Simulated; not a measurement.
# 19F NMR of paramagnetic Cs2MnF5

How far does Mn shift the 19F and 133Cs resonances of Cs2MnF5 at 320 K?

Method: DFT, PBEsol+U, plane-wave PAW, default files (PAW set soft_2), collinear spin, scalar-relativistic.

## (1) Starting point

It takes space group P4/mmm (No. 123, tetragonal). The conventional cell has a = 6.344 Å, b = 6.344 Å, c = 4.269 Å, α = 90.00°, β = 90.00°, γ = 90.00°. Nearest to Cs lie 10 F at 3.12 to 3.17 Å. Mn has 6 F at 1.87 to 2.13 Å nearest. Nearest to F lie 1 Mn at 1.87 Å and 4 Cs at 3.12 Å. Nearest to F lie 2 Mn at 2.13 Å and 4 Cs at 3.17 Å. Farther neighbours and most contacts between anions are not listed.

The cell is a computed entry of the Materials Project; it need not be the form that is stable at ambient conditions. The run's cell holds 16 atoms, a multiple of the primitive cell, so that one ion can be reversed against another. The atoms were relaxed beforehand at this level of theory at fixed cell, with all moments parallel.

## (2) All moments parallel

The hyperfine field is read from the state with all Mn moments parallel, which stands for the saturated paramagnet. A Hubbard U holds the open shell closer to the ion than the plain functional does, which changes how much spin reaches the ligands.

The input, input.yaml:

```yaml
crystal:
  lattice:
    - [0.0, 0.0, 8.53769926]
    - [6.343794, 0.0, 0.0]
    - [0.0, 6.343794, 0.0]
  atoms:
    - { symbol: Cs, position: [0.25, 0.5, 0.0] }
    - { symbol: Cs, position: [0.75, 0.5, 0.0] }
    - { symbol: Cs, position: [0.25, 0.0, 0.5] }
    - { symbol: Cs, position: [0.75, 0.0, 0.5] }
    - { symbol: Mn, position: [0.0, 0.0, 0.0], spin: 4.0 }
    - { symbol: Mn, position: [0.5, 0.0, 0.0], spin: 4.0 }
    - { symbol: F, position: [0.0, 0.208249029, 0.208249029] }
    - { symbol: F, position: [0.5, 0.208249029, 0.208249029] }
    - { symbol: F, position: [0.25, 0.0, 0.0] }
    - { symbol: F, position: [0.75, 0.0, 0.0] }
    - { symbol: F, position: [0.0, 0.791750971, 0.208249029] }
    - { symbol: F, position: [0.5, 0.791750971, 0.208249029] }
    - { symbol: F, position: [0.0, 0.208249029, 0.791750971] }
    - { symbol: F, position: [0.5, 0.208249029, 0.791750971] }
    - { symbol: F, position: [0.0, 0.791750971, 0.791750971] }
    - { symbol: F, position: [0.5, 0.791750971, 0.791750971] }
magnetization:
  spin_polarized: true
kpoints:
  mp_grid: { grid: [3, 4, 4] }
scf:
  lower_state_search: "off"
  occupations: { method: fermi_dirac, width: 0.02 }
hamiltonian:
  xc: pbesol
  hubbard: [{ species: Mn, l: d, u_eff: 3.9 }]
output:
  efg:
    contact_densities: true
    quadrupole_moments_barn: { Cs: -0.00343, Mn: 0.33 }
  forces: false
  write_density: true
  write_potential: true
  elf: true
  volumetric_format: npy
```

Run with:

```console
> dft run input.yaml --threads 4 --pin off --max-ram 8192MiB --backend cpu --events-out ev --progress --plain --runs-dir out
```

Numbers of over 12 decimals in the logs are rounded to 6 here.

The log of the run:

```text
[a pick of lines, long numbers rounded; other set-up, energy and force rows are left out]
Functional definition: PBEsol
Crystal: 16 atoms, lattice volume = 343.589 Å³
Basis set: ecut = 420 eV, 6729 PW (Γ)
Symmetry: 32 space group operations
Magnetic group: BNS 123.339 (UNI 999), of the structure as read, at distance tolerance 7.0e-5 Å
k-points: 12 of 48
Functional: x = pbesol(κ = 0.804, μ = 0.123457), c = pbesol(β = 0.046)
SCF iter   1: F=—  HF=-38127.897970 eV  |F-HF|=—  |Δ(HF+E_count)|=         —  Δρ=2.09e-1 (↑1.18e-1 ↓2.09e-1)  dr2=3.44e2  dr2_m=9.98e0  M=5.002 μB ∫|m|=5.467 μB  β_m=0.30  ethr=3.10e-3  ⟨swp⟩=6.8  Hψ=8648  notcnv=0  defer=39
preconditioner: auto → Kerker (q_TF=auto, 2.338 Å⁻¹)  [metal: Δε(μ)=0.003 eV  Ē_g=12.490 eV  σ=0.020 eV  W_gap=0.04  n_scr=82 (ndim 8)  ℏωp=21.9 eV  f_vac=0.145  D(μ)=40.82/eV (n_scr^D=584)]
SCF iter   2: F=—  HF=-38100.233911 eV  |F-HF|=—  |Δ(HF+E_count)|=    2.77e1  Δρ=4.50e-2 (↑4.50e-2 ↓4.22e-2)  dr2=1.71e1  dr2_m=7.94e-1  M=8.000 μB ∫|m|=8.432 μB  β_m=0.30  ethr=3.10e-3  ⟨swp⟩=6.1  Hψ=7685  notcnv=0  defer=235
preconditioner: auto → Resta (q_TF=auto, 2.338 Å⁻¹)  ε∞=4.4  [insulator: Δε(μ)=0.231 eV  Ē_g=10.487 eV  σ=0.020 eV  W_gap=0.99  n_scr=82 (ndim 8)  ℏωp=19.2 eV  f_vac=0.142  D(μ)=0.02/eV (n_scr^D=0)  ε∞_Penn≈4.4]
SCF iter   3: F=—  HF=-38097.884007 eV  |F-HF|=—  |Δ(HF+E_count)|=    2.35e0  Δρ=2.71e-2 (↑2.31e-2 ↓2.71e-2)  dr2=6.43e0  dr2_m=5.13e-1  M=8.000 μB ∫|m|=8.490 μB  β_m=0.30  ethr=3.10e-3  ⟨swp⟩=3.7  Hψ=4531  notcnv=0  defer=252
SCF iter   4: F=—  HF=-38097.347449 eV  |F-HF|=—  |Δ(HF+E_count)|=   5.37e-1  Δρ=1.63e-2 (↑1.39e-2 ↓1.63e-2)  dr2=2.56e0  dr2_m=3.49e-1  M=8.000 μB ∫|m|=8.525 μB  β_m=0.48  ethr=3.10e-3  ⟨swp⟩=3.1  Hψ=4294  notcnv=0  defer=282
SCF iter   5: F=—  HF=-38097.299405 eV  |F-HF|=—  |Δ(HF+E_count)|=   4.80e-2  Δρ=7.30e-3 (↑6.27e-3 ↓7.30e-3)  dr2=7.28e-1  dr2_m=3.92e-2  M=8.000 μB ∫|m|=8.463 μB  β_m=0.57  ethr=1.88e-3  ⟨swp⟩=3.1  Hψ=3905  notcnv=0  defer=298
SCF iter   6: F=—  HF=-38097.201040 eV  |F-HF|=—  |Δ(HF+E_count)|=   9.84e-2  Δρ=2.62e-3 (↑2.01e-3 ↓2.62e-3)  dr2=7.92e-2  dr2_m=3.19e-3  M=8.000 μB ∫|m|=8.424 μB  β_m=0.63  ethr=5.35e-4  ⟨swp⟩=3.2  Hψ=3770  notcnv=0  defer=288
SCF iter   7: F=—  HF=-38097.209823 eV  |F-HF|=—  |Δ(HF+E_count)|=   8.78e-3  Δρ=1.23e-3 (↑1.23e-3 ↓1.09e-3)  dr2=2.38e-2  dr2_m=1.11e-3  M=8.000 μB ∫|m|=8.405 μB  β_m=0.78  ethr=5.83e-5  ⟨swp⟩=3.2  Hψ=3141  notcnv=0  defer=292
SCF iter   8: F=—  HF=-38097.227411 eV  |F-HF|=—  |Δ(HF+E_count)|=   1.76e-2  Δρ=5.68e-4 (↑5.57e-4 ↓5.68e-4)  dr2=5.97e-3  dr2_m=1.40e-5  M=8.000 μB ∫|m|=8.397 μB  β_m=0.87  ethr=1.75e-5  ⟨swp⟩=3.5  Hψ=3259  notcnv=0  defer=292
SCF iter   9: F=—  HF=-38097.232552 eV  |F-HF|=—  |Δ(HF+E_count)|=   5.14e-3  Δρ=5.64e-4 (↑5.45e-4 ↓5.64e-4)  dr2=2.74e-3  dr2_m=3.68e-6  M=8.000 μB ∫|m|=8.392 μB  β_m=0.72  ethr=4.39e-6  ⟨swp⟩=3.1  Hψ=3370  notcnv=0  defer=293
SCF iter  10: F=—  HF=-38097.232885 eV  |F-HF|=—  |Δ(HF+E_count)|=   3.32e-4  Δρ=1.29e-4 (↑1.01e-4 ↓1.29e-4)  dr2=2.76e-4  dr2_m=1.88e-6  M=8.000 μB ∫|m|=8.392 μB  β_m=0.86  ethr=2.01e-6  ⟨swp⟩=2.1  Hψ=3677  notcnv=0  defer=294
SCF iter  11: F=—  HF=-38097.233246 eV  |F-HF|=—  |Δ(HF+E_count)|=   3.61e-4  Δρ=7.46e-5 (↑7.46e-5 ↓5.22e-5)  dr2=4.71e-5  dr2_m=6.00e-7  M=8.000 μB ∫|m|=8.393 μB  β_m=0.93  ethr=2.03e-7  ⟨swp⟩=2.0  Hψ=3335  notcnv=0  defer=294
SCF iter  12: F=—  HF=-38097.233087 eV  |F-HF|=—  |Δ(HF+E_count)|=   1.59e-4  Δρ=1.65e-5 (↑1.65e-5 ↓1.47e-5)  dr2=3.27e-6  dr2_m=1.16e-8  M=8.000 μB ∫|m|=8.393 μB  β_m=0.97  ethr=3.47e-8  ⟨swp⟩=2.0  Hψ=2480  notcnv=0  defer=294
SCF iter  13: F=—  HF=-38097.233087 eV  |F-HF|=—  |Δ(HF+E_count)|=   2.51e-8  Δρ=6.15e-6 (↑6.15e-6 ↓4.13e-6)  dr2=3.30e-7  dr2_m=6.01e-9  M=8.000 μB ∫|m|=8.393 μB  β_m=0.98  ethr=2.40e-9  ⟨swp⟩=2.5  Hψ=3047  notcnv=0  defer=294
SCF iter  14: F=-38097.233087 eV  HF=-38097.233087 eV  |F-HF|=1.67e-9  |Δ(HF+E_count)|=   4.74e-8  Δρ=1.86e-6 (↑1.86e-6 ↓1.17e-6)  dr2=3.45e-8  dr2_m=5.85e-10  M=8.000 μB ∫|m|=8.393 μB  ethr=7.35e-11  ⟨swp⟩=12.5  Hψ=9709  notcnv=0
SCF 1 converged in 14 iterations: F = -38097.233087 eV  dr2 = 3.45e-8
SCF converged after 14 iterations
Magnetization: 8.0000 μB (72.0000 up, 64.0000 down)
Absolute magnetization: 8.4142 μB (∫|ρ↑−ρ↓|, with the PAW one-centre terms)
Per-site moments (μB) at R_I (Å): [(0.000510074, 1.286480), (0.000510074, 1.286480), (0.000510074, 1.286480), (0.000510074, 1.286480), (3.283609, 0.770675), (3.283609, 0.770675), (0.00178683, 0.770675), (0.00178683, 0.770675), (0.089132, 0.880450), (0.089132, 0.880450), (0.00178683, 0.770675), (0.00178683, 0.770675), (0.00178683, 0.770675), (0.00178683, 0.770675), (0.00178683, 0.770675), (0.00178683, 0.770675)]
Free energy (F): -38097.233087 eV
Fermi energy:    4.393754 eV
--- PAW observables at the nuclei: V_zz in 10²¹ V/m², potentials from the cell's mean, atoms counted from 1 ---
  atom   1  Cs V_zz =   +10.470346   η = 0.2830   by run symmetry: allowed   C_q = -0.8684 MHz
            electrostatic potential = -9373.423578 V   contact ρ = 1897980.621456 e/Å³   contact ρ_s (e/Å³): all electrons +0.057876, valence +0.056286
  atom   2  Cs V_zz =   +10.470346   η = 0.2830   by run symmetry: allowed   C_q = -0.8684 MHz
            electrostatic potential = -9373.423578 V   contact ρ = 1897980.621456 e/Å³   contact ρ_s (e/Å³): all electrons +0.057876, valence +0.056286
  atom   3  Cs V_zz =   +10.470346   η = 0.2830   by run symmetry: allowed   C_q = -0.8684 MHz
            electrostatic potential = -9373.423578 V   contact ρ = 1897980.621456 e/Å³   contact ρ_s (e/Å³): all electrons +0.057876, valence +0.056286
  atom   4  Cs V_zz =   +10.470346   η = 0.2830   by run symmetry: allowed   C_q = -0.8684 MHz
            electrostatic potential = -9373.423578 V   contact ρ = 1897980.621456 e/Å³   contact ρ_s (e/Å³): all electrons +0.057876, valence +0.056286
  atom   5  Mn V_zz =    -5.121349   η = 0.0000   by run symmetry: allowed   C_q = -40.8651 MHz
            electrostatic potential = -3023.116940 V   contact ρ = 87587.942342 e/Å³   contact ρ_s (e/Å³): all electrons -2.906775, valence +5.615128
  atom   6  Mn V_zz =    -5.121349   η = 0.0000   by run symmetry: allowed   C_q = -40.8651 MHz
            electrostatic potential = -3023.116940 V   contact ρ = 87587.942342 e/Å³   contact ρ_s (e/Å³): all electrons -2.906775, valence +5.615128
  atom   7  F  V_zz =    +9.534470   η = 0.0897   by run symmetry: allowed
            electrostatic potential = -736.299931 V   contact ρ = 3109.805285 e/Å³   contact ρ_s (e/Å³): all electrons +0.079897, valence +0.088898
  atom   8  F  V_zz =    +9.534470   η = 0.0897   by run symmetry: allowed
            electrostatic potential = -736.299931 V   contact ρ = 3109.805285 e/Å³   contact ρ_s (e/Å³): all electrons +0.079897, valence +0.088898
  atom   9  F  V_zz =    +6.698225   η = 0.0000   by run symmetry: allowed
            electrostatic potential = -736.787938 V   contact ρ = 3109.486238 e/Å³   contact ρ_s (e/Å³): all electrons +1.068832, valence +1.288718
  atom  10  F  V_zz =    +6.698225   η = 0.0000   by run symmetry: allowed
            electrostatic potential = -736.787938 V   contact ρ = 3109.486238 e/Å³   contact ρ_s (e/Å³): all electrons +1.068832, valence +1.288718
  atom  11  F  V_zz =    +9.534470   η = 0.0897   by run symmetry: allowed
            electrostatic potential = -736.299931 V   contact ρ = 3109.805285 e/Å³   contact ρ_s (e/Å³): all electrons +0.079897, valence +0.088898
  atom  12  F  V_zz =    +9.534470   η = 0.0897   by run symmetry: allowed
            electrostatic potential = -736.299931 V   contact ρ = 3109.805285 e/Å³   contact ρ_s (e/Å³): all electrons +0.079897, valence +0.088898
  atom  13  F  V_zz =    +9.534470   η = 0.0897   by run symmetry: allowed
            electrostatic potential = -736.299931 V   contact ρ = 3109.805285 e/Å³   contact ρ_s (e/Å³): all electrons +0.079897, valence +0.088898
  atom  14  F  V_zz =    +9.534470   η = 0.0897   by run symmetry: allowed
            electrostatic potential = -736.299931 V   contact ρ = 3109.805285 e/Å³   contact ρ_s (e/Å³): all electrons +0.079897, valence +0.088898
  atom  15  F  V_zz =    +9.534470   η = 0.0897   by run symmetry: allowed
            electrostatic potential = -736.299931 V   contact ρ = 3109.805285 e/Å³   contact ρ_s (e/Å³): all electrons +0.079897, valence +0.088898
  atom  16  F  V_zz =    +9.534470   η = 0.0897   by run symmetry: allowed
            electrostatic potential = -736.299931 V   contact ρ = 3109.805285 e/Å³   contact ρ_s (e/Å³): all electrons +0.079897, valence +0.088898
--- Band table (eV; the first three rows and the last of 24) ---
  k-point 0 ↑: bands = ["-77.8723", "-77.8723", "-46.8299", "-46.8299", "-46.8298", "-46.8298", "-46.4163", "-46.4149", "-18.7487", "-18.6490", "-18.2346", "-18.2346", "-18.2258", "-18.2258", "-18.2178", "-18.2140", "-17.9525", "-17.8957", "-16.0797", "-16.0602", "-16.0301", "-16.0247", "-3.9068", "-3.6719", "-3.6719", "-3.2275", "-3.1788", "-3.1788", "-3.0490", "-3.0490", "-2.9678", "-2.8242", "-2.8242", "-2.5828",  [...]
  k-point 1 ↑: bands = ["-77.8723", "-77.8723", "-46.8299", "-46.8299", "-46.8298", "-46.8298", "-46.4163", "-46.4149", "-18.7331", "-18.6432", "-18.2539", "-18.2323", "-18.2321", "-18.2242", "-18.2202", "-18.2156", "-17.9518", "-17.8923", "-16.0717", "-16.0593", "-16.0367", "-16.0332", "-3.7991", "-3.6040", "-3.4849", "-3.2591", "-3.2238", "-3.1632", "-3.0854", "-3.0691", "-2.9314", "-2.9241", "-2.8665", "-2.6500",  [...]
  k-point 2 ↑: bands = ["-77.8723", "-77.8723", "-46.8299", "-46.8299", "-46.8298", "-46.8298", "-46.4163", "-46.4149", "-18.7161", "-18.6371", "-18.2745", "-18.2389", "-18.2264", "-18.2259", "-18.2216", "-18.2182", "-17.9510", "-17.8889", "-16.0577", "-16.0541", "-16.0530", "-16.0424", "-3.6397", "-3.5103", "-3.3362", "-3.2573", "-3.1392", "-3.1362", "-3.1057", "-3.1005", "-3.0492", "-3.0309", "-2.8483", "-2.7841",  [...]
  k-point 11 ↓: bands = ["-73.6230", "-73.6229", "-42.9185", "-42.9185", "-42.9184", "-42.9184", "-41.7593", "-41.7580", "-18.6014", "-18.5656", "-18.2335", "-18.2335", "-18.2161", "-18.2161", "-18.1907", "-18.1878", "-17.7043", "-17.6936", "-16.0534", "-16.0534", "-16.0526", "-16.0526", "-3.3255", "-3.3055", "-3.2559", "-3.1943", "-3.1943", "-3.0699", "-2.9402", "-2.8988", "-2.8988", "-2.8452", "-2.7746", "-2.7484", [...]
Occupation matrices written to <dir>
```

It took 22 s on 4 threads of Arm Neoverse V2, shared host; peak memory 1.4 GiB; 81 s of CPU time.

The cell holds 8.00 μB on 2 Mn, so S = 2.00. The contact field is B = (2μ₀/3) μB ρ_s, 7.769 T for 1 e/Å³, and A_iso = γB/(2πS) sums over all ions. The valence part leaves out the polarisation of the shells that the files keep in the core (H has none; for Li and Na most or all inner electrons count as valence):

| site | atom | atoms in cell | links to Mn | field (T) | valence part (T) | A_iso (MHz) |
| --- | --- | --- | --- | --- | --- | --- |
| F(1) | 7 | 8 | bonded to 1 Mn at 1.87 Å | 0.621 | 0.691 | 12.4 |
| F(2) | 9 | 2 | bonded to 2 Mn at 2.13 Å | 8.30 | 10.0 | 166 |
| Cs | 1 | 4 | 4 Mn through links of 90 to 97° (12) | 0.450 | 0.437 | 1.26 |

Spin density in the ac plane at fractional y = 0.000, with atoms of Cs and Mn and F within 0.2 Å of it.

Values in e/Å³, 9 rows by 16 columns, each cell a mean:
```
2.5 0.5 0.0 0.0 0.1 0.0 0.2 1.7 2.5 0.5 0.0 0.0 0.1 0.0 0.2 1.7
0.1 0.0 0.0 0.0 0.0 0.0 0.0 0.1 0.1 0.0 0.0 0.0 0.0 0.0 0.0 0.1
0.0 0.0 0.0 0.0 0.0 0.0 0.0 0.0 0.0 0.0 0.0 0.0 0.0 0.0 0.0 0.0
0.0 0.0 0.0 0.0 0.0 0.0 0.0 0.0 0.0 0.0 0.0 0.0 0.0 0.0 0.0 0.0
0.0 0.0 0.0 0.0 0.0 0.0 0.0 0.0 0.0 0.0 0.0 0.0 0.0 0.0 0.0 0.0
0.0 0.0 0.0 0.0 0.0 0.0 0.0 0.0 0.0 0.0 0.0 0.0 0.0 0.0 0.0 0.0
0.0 0.0 0.0 0.0 0.0 0.0 0.0 0.0 0.0 0.0 0.0 0.0 0.0 0.0 0.0 0.0
0.3 0.1 0.0 0.0 0.0 0.0 0.0 0.2 0.3 0.1 0.0 0.0 0.0 0.0 0.0 0.2
4.2 0.8 0.0 0.1 0.1 0.0 0.3 2.8 4.2 0.7 0.0 0.1 0.1 0.0 0.3 2.8
```
Columns run along a (8.5 Å), rows up along c (6.3 Å). Atoms in or near the plane, at fractional coordinates: Cs at (0.25, 0.50), Cs at (0.75, 0.50), Mn at (0.00, 0.00), Mn at (0.50, 0.00), F at (0.25, 0.00), F at (0.75, 0.00).

(Part 1 of 2 ends here.)

[Logs are printed without paths, hosts, clocks, repeated set-up lines and the standing remarks that a program may print on its own settings, such as how far it seeks lower states.]

[Hosts, paths, dates, database ids (printed as entryN), source tags and the programs' standing remarks are cut or masked in the printed files.]
